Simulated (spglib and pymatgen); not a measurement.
# V₃Au in Pm-3n

Space group Pm-3n (No. 223); a = b = c = 4.8532 Å, α = β = γ = 90.00°

| atom | site | symmetry | x | y | z |
|---|---|---|---|---|---|
| V | 6c | -4m.2 | 0.0000 | 0.5000 | 0.2500 |
| Au | 2a | m-3. | 0.0000 | 0.0000 | 0.0000 |

The cell is strained by +3 % along [001]; perpendicular directions and fractional coordinates are kept.

**Question.** What space group results, and how do the sites split?

**Answer.** Tetragonal, point group 4/mmm (order 16, from 48), Pearson symbol tP8. (No energy is implied.) Sites in one of the equivalent settings:

Space group P4₂/mmc (No. 131); a = 4.8532 Å, b = 4.8532 Å, c = 4.9988 Å, α = 90.00°, β = 90.00°, γ = 90.00°

```csv
atom,site,symmetry,x,y,z
V,4k,m2m.,0.2500,0.5000,0.5000
V,2e,-4m2,0.0000,0.0000,0.2500
Au,2c,mmm.,0.0000,0.5000,0.0000
```

Structure: Materials Project mp-839, relaxed with DFT. (spglib and pymatgen; tolerance 0.01 Å.)
